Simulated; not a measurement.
**RuIBr (1T monolayer (Janus)): the G0W0 gap against the k mesh**

Aim: the G0W0 gap of RuIBr (1T monolayer (Janus)) on a series of meshes, at fixed bands and cutoff.

Program: an electronic-structure code. Level of theory: G0W0 on PBE, plane waves, PAW. Results are calculated unless marked as measured.

## (1) Starting point

The cell holds 3 atoms: 1 Ru, 1 Br and 1 I. Cell: a = 3.905 Å, b = 3.905 Å, c = 28.700 Å, α = 90.0°, β = 90.0°, γ = 120.0°. Vacuum lies along c.

The structure was relaxed with PBE. The runs that relaxed it are not among those shown. Spin-orbit coupling is left out unless a step names it. The default PAW set here is soft_2. Its files were made with PBE. The Coulomb interaction is cut off across the vacuum.

## (2) The 3×3×1 mesh

G0W0 replaces the xc potential by the self-energy, built once from these orbitals. Only a window of levels is corrected, while the sums run over the empty bands that the input names.

The input, input.yaml:

```yaml
crystal:
  lattice:
    - [3.9048318682, 0.0, 0.0]
    - [-1.9524159341, 3.3816835953, 0.0]
    - [0.0, 0.0, 28.7]
  atoms:
    - { symbol: Ru, position: [0.0, 0.0, 0.4991747344] }
    - { symbol: Br, position: [0.3333333333, 0.6666666667, 0.547480583] }
    - { symbol: I, position: [0.6666666667, 0.3333333333, 0.452519417] }
  periodic: [true, true, false]
kpoints:
  mp_grid: { grid: [3, 3, 1] }
hamiltonian:
  xc: pbe
scf:
  occupations: { method: fixed }
gw:
  n_empty_bands: 234
  ecut_chi: 42.0
  qp_bands: [v2, c2]
  qp_kpoints: band_edges
  screening: { model: contour_deformation }
```

Command:

```
dft run input.yaml --threads 8 --pin off --max-ram 13824MiB --backend cpu --events-out ev --progress --plain --runs-dir out
```

Numbers of over 12 decimals in the logs are rounded to 6 here.

Log:

```text
Engine: dft, aarch64-unknown-linux-gnu
Pseudopotentials: kind: paw
Pseudopotential: Ru, paw, valence charge 16, recommended cutoff 420 eV (normal), Ru.paw
Pseudopotential: Br, paw, valence charge 7, recommended cutoff 420 eV (normal), Br.paw
Pseudopotential: I, paw, valence charge 17, recommended cutoff 420 eV (normal), I.paw
Functional definition: PBE
  parameter kappa = 0.804
  parameter beta = 0.066725
  exchange = pbe_x(kappa = kappa, mu = beta*pi^2/3)
  correlation = pbe_c(beta = beta)
Crystal: 3 atoms, lattice volume = 378.981 Å³
Basis set: ecut = 420 eV, 7487 PW (Γ)
Bands: 24, of which v1, the nominal top of the filled ones, is band 20 counted from 1 (19 counted from 0)
Symmetry: 6 space group operations
Space group: P3m1 (ITA 156), of the structure as read, at distance tolerance 7.2e-5 Å
k-points: 3 of 9 (time reversal used)
Non-local potential: Ru, projectors of the file, l = 0: 3, l = 1: 2, l = 2: 2, l = 3: 1
Non-local potential: Br, projectors of the file, l = 0: 2, l = 1: 2, l = 2: 2
Non-local potential: I, projectors of the file, l = 0: 2, l = 1: 2, l = 2: 2, l = 3: 2
PAW form: soft (Blöchl's): semilocal exchange-correlation on the pseudo side does not see the compensation charge
PAW one-centre angular grid: Ru, 590 points (default); XC on 64 Gauss nodes
PAW one-centre angular grid: Br, 110 points (default); XC on 64 Gauss nodes
PAW one-centre angular grid: I, 590 points (default); XC on 64 Gauss nodes
Initial density: superposition of atomic densities (neutral atoms: chi_scale 0, normalization atom), corrected by the library's trained network
Initial wavefunctions: pseudopotential atomic-orbital guess
Functional: x = pbe(κ = 0.804, μ = 0.219515), c = pbe(β = 0.066725)
SCF iter   1: F=—  HF=-16174.870884 eV  |F-HF|=—  |Δ(HF+E_count)|=         —  Δρ=1.98e-3  dr2=8.55e-3  ethr=1.77e-3  ⟨swp⟩=7.7  Hψ=443  notcnv=0  defer=6
preconditioner: auto → Resta (q_TF=auto, 1.876 Å⁻¹)  ε∞=2.2  [insulator: Δε(μ)=1.362 eV  Ē_g=8.305 eV  n_scr=34 (ndim 8)  ℏωp=8.9 eV  f_vac=0.772  ε∞_Penn≈2.2  vacuum switching on, ρ_ref=5.0e-3 e/Å³]
SCF iter   2: F=—  HF=-16174.871081 eV  |F-HF|=—  |Δ(HF+E_count)|=   1.98e-4  Δρ=6.65e-4  dr2=1.92e-3  ethr=2.14e-5  ⟨swp⟩=5.0  Hψ=214  notcnv=0  defer=6
SCF iter   3: F=—  HF=-16174.871680 eV  |F-HF|=—  |Δ(HF+E_count)|=   5.99e-4  Δρ=4.43e-4  dr2=1.21e-3  ethr=4.79e-6  ⟨swp⟩=3.3  Hψ=128  notcnv=0  defer=6
SCF iter   4: F=—  HF=-16174.871727 eV  |F-HF|=—  |Δ(HF+E_count)|=   4.71e-5  Δρ=1.49e-4  dr2=6.50e-5  ethr=3.02e-6  ⟨swp⟩=2.3  Hψ=103  notcnv=0  defer=6
SCF iter   5: F=—  HF=-16174.871837 eV  |F-HF|=—  |Δ(HF+E_count)|=   1.09e-4  Δρ=5.57e-5  dr2=5.39e-5  ethr=1.62e-7  ⟨swp⟩=3.0  Hψ=148  notcnv=0  defer=6
SCF iter   6: F=—  HF=-16174.871835 eV  |F-HF|=—  |Δ(HF+E_count)|=   1.61e-6  Δρ=2.85e-5  dr2=3.80e-6  ethr=1.35e-7  ⟨swp⟩=2.3  Hψ=90  notcnv=0  defer=6
SCF iter   7: F=—  HF=-16174.871838 eV  |F-HF|=—  |Δ(HF+E_count)|=   2.65e-6  Δρ=1.17e-5  dr2=3.35e-7  ethr=9.51e-9  ⟨swp⟩=3.3  Hψ=124  notcnv=0  defer=6
SCF iter   8: F=-16174.871839 eV  HF=-16174.871839 eV  |F-HF|=2.12e-8  |Δ(HF+E_count)|=   1.35e-6  Δρ=3.32e-6  dr2=5.03e-8  ethr=2.50e-10  ⟨swp⟩=17.7  Hψ=407  notcnv=0
SCF 1 converged in 8 iterations: F = -16174.871839 eV  dr2 = 5.03e-8
[...]
NSCF: frozen V_eff on 3 k-points
G₀W₀ screening: q 1/3
[... further progress lines ...]
NSCF: frozen V_eff on 1 k-points
SCF converged after 8 iterations
Free energy (F): -16174.871839 eV
Harris-Foulkes:  -16174.871839 eV  (|F-HF|=2.12e-8)
Internal energy: -16174.871839 eV  (E = F + TS)
E sigma→0 (E₀):  -16174.871839 eV
Fermi energy:    -4.841818 eV
--- Per-component energies (eV) ---
  E_band       = -1152.727536
  E_kinetic    = 838.741979
  E_local      = -68523.143244  (includes V_loc(G=0)·N_el)
  E_nonlocal   = 326.687028
  E_hartree    = 33663.756405
  E_xc         = -581.553855
  E_vxc        = -469.452766  (∫ρ·V_xc dr)
  E_paw        = -10526.073886  (= ΣΔE_a)
  E_vpaw       = -653.084056  (= ΣTr[D̂ρ^β])
  E_aug_tail   = -0.000180  (compensation charges beyond the density's cutoff)
  E_ewald      = 28626.713913
  E_smearing   = -0.000000  (= −TS)
  E_closure    = -0.000000  (closes the sum)
  Σ components = -16174.871839   (vs F -16174.871839, Δ=0.00e0)
--- Band table (eV) ---
  k-point 0: bands = [... 16 lower, -6.7217, -5.8018, -5.8018, -4.9163, -2.6193, -2.6193, -1.3032, -0.4282]
  k-point 1: bands = [... 16 lower, -7.2696, -5.6538, -5.1129, -4.8418, -3.3438, -2.9216, -0.2837, 0.5951]
  k-point 2: bands = [... 16 lower, -8.2372, -5.4987, -4.9411, -4.8989, -3.4753, -3.1635, 0.9384, 1.4787]
--- G₀W₀: contour deformation, 7 samples at zero and on the imaginary axis and 1 off it, 9 q-points, 234 empty bands' worth ---
  eigenvalues of the whole cell's RPA ε∞ on this k-mesh (on a slab, of 1 + 4πα/V) = 1.1595, 2.9246, 2.9246; static W/v taken at q = 0 is 0.527745
  gw.qp_kpoints: band_edges: 3 of 3 stored k-points solved, in 1 pass; an edge of the gap read off the rows below is read off those points alone
  `?` marks the rows in doubt; gw_qp.tsv's column doubts and the gw_qp event give each row's grounds
    ik  band        ε_KS         Σx   Σc(E_QP)       V_xc       Z   E_QP_lin       E_QP  E_QP is
     0    19     -5.8018   -25.5568     3.9284   -21.8258  0.6081    -5.6089    -5.6044  root
     0    20     -4.9163   -24.8920     3.7508   -21.2565  0.6597    -4.8018    -4.8009  root
     0    21     -2.6193   -16.8756    -3.6420   -21.5159  0.6688    -1.4783    -1.6210  root ?
     0    22     -2.6193   -16.8756    -3.6420   -21.5159  0.6688    -1.4783    -1.6210  root ?
     1    19     -5.1129   -26.7123     4.1788   -22.7064  0.6492    -4.9420    -4.9400  root
     1    20     -4.8418   -26.5885     4.0381   -22.7200  0.6593    -4.6739    -4.6722  root
     1    21     -3.3438   -16.2762    -3.8103   -21.1415  0.6874    -2.1656    -2.2889  root ?
     1    22     -2.9216   -16.4459    -3.9779   -21.4715  0.6742    -1.7328    -1.8741  root ?
     2    19     -4.9411   -26.3712     3.9355   -22.5971  0.6593    -4.7813    -4.7797  root
     2    20     -4.8989   -26.4497     4.1222   -22.4699  0.6600    -4.7578    -4.7565  root
     2    21     -3.4753   -16.1624    -3.8301   -21.0574  0.6873    -2.2902    -2.4104  root ?
     2    22     -3.1635   -16.3463    -4.3357   -21.7707  0.6772    -1.9232    -2.0748  root ?
```

Wall time 15 s (8 threads of Arm Neoverse V1, shared host); peak memory 1.8 GiB; 1.7 min of CPU time.

Reading the cycles: dr2 is the Hartree energy of the density residual (eV), the measure of convergence; HF is the Harris–Foulkes estimate of the energy, which meets the free energy F at convergence.

Numbers from this step:

```yaml
bands_summed: 254
plane_waves_in_the_screening_matrix: 223
q_points_in_the_mesh: 9
g0w0_gap_on_the_mesh: 2.262 eV
k_of_the_valence_top: 0, 0.3333, 0
k_of_the_conduction_bottom: 0.3333, 0.3333, 0
starting_gap_on_the_mesh: 1.367 eV
z_at_the_valence_top: 0.6593
z_at_the_conduction_bottom: 0.6873
least_direct_g0w0_gap_on_the_computed_points: 2.346 eV
```

The gap on the mesh goes from 1.37 eV to 2.26 eV, a correction of +0.90 eV. The program marks an edge row as in doubt. Between the two edge states, bare exchange in place of the xc potential would open the gap by 8.76 eV, and correlation takes back 7.87 eV.

## (3) The 6×6×1 mesh

A second mesh at equal bands and cutoff isolates the sampling error.

input.yaml, as its differences from that of step 2:

```diff
@@ -11,3 +11,3 @@
 kpoints:
-  mp_grid: { grid: [3, 3, 1] }
+  mp_grid: { grid: [6, 6, 1] }
 hamiltonian:
```

Log:

```text
[...]
Crystal: 3 atoms, lattice volume = 378.981 Å³
Basis set: ecut = 420 eV, 7487 PW (Γ)
Bands: 24, of which v1, the nominal top of the filled ones, is band 20 counted from 1 (19 counted from 0)
[... 1 set-up line left out ...]
[...]
k-points: 7 of 36 (time reversal used)
[...]
SCF iter   1: F=—  HF=-16174.849021 eV  |F-HF|=—  |Δ(HF+E_count)|=         —  Δρ=1.75e-3  dr2=1.08e-2  ethr=1.77e-3  ⟨swp⟩=7.7  Hψ=980  notcnv=0  defer=14
[...]
SCF iter   8: F=-16174.849856 eV  HF=-16174.849856 eV  |F-HF|=2.16e-8  |Δ(HF+E_count)|=   7.50e-7  Δρ=1.60e-6  dr2=8.26e-9  ethr=2.50e-10  ⟨swp⟩=18.4  Hψ=1011  notcnv=0
SCF 1 converged in 8 iterations: F = -16174.849856 eV  dr2 = 8.26e-9
[...]
NSCF: frozen V_eff on 7 k-points
G₀W₀ screening: q 1/7
[... further progress lines ...]
SCF converged after 8 iterations
Free energy (F): -16174.849856 eV
[...]
3    20     -5.1386   -26.8741     4.3046   -22.7795  0.6374    -4.9318    -4.9286  root
     3    21     -2.9471   -17.1934    -4.2301   -22.4551  0.6541    -1.7590    -1.9154  root ?
[...]
4    19     -5.1036   -24.7629     3.5721   -21.2904  0.6626    -5.0047    -5.0040  root
     4    20     -4.8801   -26.4194     3.9179   -22.6869  0.6553    -4.6968    -4.6946  root
[...]
5    19     -5.2325   -26.9135     4.1385   -23.0162  0.6358    -4.9955    -4.9913  root
     5    20     -5.0020   -25.8897     3.8989   -22.1401  0.6565    -4.8541    -4.8527  root
     5    21     -3.4150   -16.2082    -3.6083   -20.8364  0.6836    -2.2730    -2.3951  root ?
     5    22     -3.0451   -16.9302    -4.2586   -22.2400  0.6614    -1.8377    -1.9937  root ?
     6    19     -5.0036   -26.2525     3.8409   -22.5979  0.6559    -4.8194    -4.8172  root
     6    20     -4.9597   -26.3792     4.0650   -22.4719  0.6558    -4.8036    -4.8020  root
     6    21     -3.5269   -16.2128    -3.7974   -21.0555  0.6830    -2.3552    -2.4816  root ?
     6    22     -3.2158   -16.4677    -4.2428   -21.7623  0.6724    -2.0038    -2.1640  root ?
[key lines of the parts left out:]
Fermi energy:    -4.781830 eV
```

Run time: 48 s. Hardware: 8 threads; peak memory 3.8 GiB; 6 min of CPU time.

This step gave:

```yaml
bands_summed: 254
plane_waves_in_the_screening_matrix: 223
q_points_in_the_mesh: 36
g0w0_gap_on_the_mesh: 2.177 eV
k_of_the_valence_top: 0, 0.1667, 0
k_of_the_conduction_bottom: 0.3333, 0.3333, 0
starting_gap_on_the_mesh: 1.255 eV
z_at_the_valence_top: 0.6631
z_at_the_conduction_bottom: 0.6830
least_direct_g0w0_gap_on_the_computed_points: 2.191 eV
```

Against the run with 3×3×1 mesh, 234 empty bands, screening to 42 eV, the gap moves by −0.08 eV, while the start moved by −0.11 eV. A band edge is found at another k point on this mesh.

## (4) The 9×9×1 mesh

input.yaml, as its differences from that of step 3:

```diff
@@ -11,3 +11,3 @@
 kpoints:
-  mp_grid: { grid: [6, 6, 1] }
+  mp_grid: { grid: [9, 9, 1] }
 hamiltonian:
```

Log:

```text
[...]
Crystal: 3 atoms, lattice volume = 378.981 Å³
Basis set: ecut = 420 eV, 7487 PW (Γ)
Bands: 24, of which v1, the nominal top of the filled ones, is band 20 counted from 1 (19 counted from 0)
[... 1 set-up line left out ...]
[...]
k-points: 12 of 81 (time reversal used)
[...]
10    22     -3.0913   -16.8261    -4.2925   -22.1652  0.6638    -1.8772    -2.0448  root ?
    11    19     -5.0033   -26.2414     3.8293   -22.5980  0.6565    -4.8195    -4.8173  root
    11    20     -4.9596   -26.3742     4.0581   -22.4720  0.6563    -4.8052    -4.8036  root
    11    21     -3.5269   -16.2182    -3.7979   -21.0553  0.6837    -2.3510    -2.4876  root ?
    11    22     -3.2156   -16.4813    -4.2230   -21.7626  0.6729    -2.0020    -2.1573  root ?
[key lines of the parts left out:]
SCF converged after 8 iterations
Free energy (F): -16174.850273 eV
Fermi energy:    -4.768875 eV
```

Wall time 2.6 min (8 threads); peak memory 3.9 GiB; 20 min of CPU time.

Numbers from this step:

```
bands summed                                 : 254
plane waves in the screening matrix          : 223
G0W0 gap on the mesh                         : 2.027 eV
k of the valence top                         : 0, 0.2222, 0
k of the conduction bottom                   : 0, 0.2222, 0
starting gap on the mesh                     : 1.148 eV
least direct G0W0 gap on the computed points : 2.027 eV
```

Against the run with 6×6×1 mesh, 234 empty bands, screening to 42 eV, the gap moves by −0.15 eV, while the start moved by −0.11 eV. A band edge is found at another k point on this mesh.

## (5) The meshes together

Times are wall times on 8 threads of Arm Neoverse V1, shared host, good to a factor of about two.

| mesh | points | irreducible | start (eV) | G0W0 (eV) | shift (eV) | mean of 1 + 4πα/V (set by the cell height) | time |
| --- | --- | --- | --- | --- | --- | --- | --- |
| 3×3×1 | 9 | 3 | 1.367 | 2.262 | +0.895 | 2.34 | 15 s |
| 6×6×1 | 36 | 7 | 1.255 | 2.177 | +0.922 | 2.49 | 48 s |
| 9×9×1 | 81 | 12 | 1.148 | 2.027 | +0.879 | 2.47 | 2.6 min |

## (6) Results

```yaml
3x3x1: 2.262 eV (shift +0.895)
6x6x1: 2.177 eV (shift +0.922)
9x9x1: 2.027 eV (shift +0.879)
settings: PBE start, 234 empty bands, 42 eV
```

**Reading.** The shift is +0.90 eV on 3×3×1 and +0.88 eV on 9×9×1. On 9×9×1 the edges lie at (0.000, 0.222, 0.000) and (0.000, 0.222, 0.000), on 6×6×1 at (0.000, 0.167, 0.000) and (0.333, 0.333, 0.000), so these two shifts belong to different pairs of states. The mean of 1 + 4πα/V (set by the cell height) ranges from 2.34 to 2.49 and ends at 2.47. The starting gap changes too, by 0.22 eV, since the meshes hold different points and converge the density differently. From 9 to 81 points the time grows 10-fold. Bands and cutoff are modest here, so the values stand off the basis limit. The mesh in the plane is coarse for a sheet; gap and any exciton binding can still move on denser ones. The runs have no spin polarisation. For a closed low-spin shell that is the natural state; where a d or f shell is open it is a constraint, and the gap is then not the crystal's own. With d states at the gap, one-shot GW leans hard on its start. The many-body steps are scalar-relativistic: spin-orbit coupling is not in them. The program marks a band-edge row as in doubt, so the gap is less sure than its digits.

[Paths, hosts, dates, memory and timing lines, banners, echoed tables and standing remarks are left out of the program output.]

[Logs are printed without paths, hosts, clocks, repeated set-up lines and the standing remarks that a program may print on its own settings, such as how far it seeks lower states.]

[Runs of the session that timed out or met a known fault of the program may be left out.]

[Cells called generated may have been cut or substituted from an entry of the Crystallography Open Database or the Materials Project.]

[Hosts, paths, dates, database ids (printed as entryN), source tags and the programs' standing remarks are cut or masked in the printed files.]
